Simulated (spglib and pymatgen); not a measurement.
# SrEuNbCrO6: a form to analyse

A powder of SrEuNbCrO$_{6}$ is cubic.

Simulated powder pattern, Co Kα, λ = 1.79026 Å (kinematic, ideal powder, no thermal factors, no anomalous dispersion; the 18 strongest lines at most, above 1 %, up to 2θ = 90°):

```tsv
2θ (°)	I/Imax (%)
22.30	10
25.81	2.5
36.82	100
43.47	5.9
45.51	11
53.06	32
58.25	2.6
59.92	1.8
66.33	38
70.93	2.0
78.35	20
82.69	2.1
84.13	1.1
89.86	18
```

What lattice and cell parameters give these lines?

With 1/d² = (h² + k² + l²)/a², the values of sin²θ stand in the ratios 3 : 4 : 8 : 11 : 12 : 16 : 19 : 20 : 24 : 27 : 32 : 35 : 36 : 40. Centring F, a = b = c = 8.0161 Å, α = β = γ = 90.00°. Lines: 22.30° (111), 25.81° (200), 36.82° (220), 43.47° (311), 45.51° (222), 53.06° (400), 58.25° (331), 59.92° (420), 66.33° (422), 70.93° (511)+(333), 78.35° (440), 82.69° (531), 84.13° (442)+(600), 89.86° (620). The structure behind the pattern has space group F-43m (No. 216); the lines alone need not fix it.

The structure is the DFT-relaxed one (GGA, GGA+U or r2SCAN) of Materials Project entry mp-1518389. Worked out with spglib and pymatgen to 0.01 Å.
